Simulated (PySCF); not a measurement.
Gas-phase reaction: 3 SnH₄ + C₆H₆ + 6 CH₃ = 3 Sn(CH₃)₄

Energies from PySCF (xtb for GFN2), thermal terms from the rigid-rotor harmonic-oscillator model, ideal gas at 1 bar. † marks an energy on the PBE0/def2-TZVP geometry and frequencies; other levels use their own. MP2 freezes the core. Open shells (unrestricted): CH₃ (multiplicity 2); the rest are closed-shell singlets. GFN2 has no spin-polarisation term. B3LYP is the form with VWN-RPA correlation. Sn: scalar-relativistic def2 core potential, no spin-orbit coupling. MP2 isn't extrapolated to the basis-set limit; its ΔH°(298 K) is -1389.4 kJ in def2-SVP and -1558.4 kJ in def2-TZVPP. The harmonic model lacks anharmonicity and excited electronic states, which grow with temperature; levels with a mode under 35 cm⁻¹ are left out. Internal rotation in Sn(CH₃)₄ is treated as a harmonic vibration of one conformer, which makes the entropy rough.

ΔH° and ΔS° at 298 K: B3LYP/def2-TZVP† -1289 kJ, -888 J/K; BLYP/def2-TZVP† -1249 kJ, -888 J/K; GFN2-xTB -1235 kJ, -855 J/K; M06-2X/def2-TZVP† -1527 kJ, -888 J/K; MP2/def2-SVP† -1389 kJ, -888 J/K.

### Question
With the heat capacities included, give log10 K (1 bar) at 500, 600, 800, 1200, 2000 K from B3LYP/def2-TZVP†, BLYP/def2-TZVP†, GFN2-xTB, M06-2X/def2-TZVP†, MP2/def2-SVP†.

### Answer
```csv
T (K),B3LYP/def2-TZVP†,BLYP/def2-TZVP†,GFN2-xTB,M06-2X/def2-TZVP†,MP2/def2-SVP†
500,88.4,84.2,84.4,113.2,98.8
600,66.0,62.5,63.0,86.8,74.8
800,38.2,35.6,36.3,53.8,44.8
1200,10.8,9.0,9.9,21.1,15.1
2000,-10.5,-11.5,-10.5,-4.3,-7.9
```
